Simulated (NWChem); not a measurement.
CH4ClFOSi; SMILES CO[SiH](F)Cl

```xyz
9

Si     0.2902    -0.0823     0.3798
F      1.7836     0.0825    -0.2535
Cl    -0.4263    -1.9435    -0.0975
O     -0.7425     1.0114    -0.3042
C     -0.6188     2.4199    -0.1596
H      0.4165     0.0850     1.8554
H      0.2640     2.8101    -0.7117
H     -0.5294     2.7264     0.9076
H     -1.5296     2.8924    -0.5777
```
Atoms are numbered in this order, from 1.

All runs: NWChem. Pople sets run with spherical d functions. Coordinates come from a PBE-D3(BJ)/def2-SVP optimisation. Level: M05-2X/6-31G* with SMD (1 M gas to 1 M solution), gas-phase geometry. Reactions with the solvent are ignored.

| solvent | dielectric constant | solvation free energy (kcal/mol) | cavity-dispersion-structure term (kcal/mol) | dipole in solution (D) |
|---|---|---|---|---|
| water | 78.4 | -1.6 | 3.4 | 3.62 |
| diethyl ether | 4.24 | -4.2 | -1.3 | 3.41 |
| 1-octanol | 9.86 | -4.0 | 0.3 | 3.54 |
| 2-propanol | 19.3 | -4.6 | -0.2 | 3.58 |
| 1,4-dioxane | 2.21 | -2.3 | -0.2 | 3.25 |
| dimethyl sulfoxide | 46.8 | -3.4 | 0.6 | 3.57 |
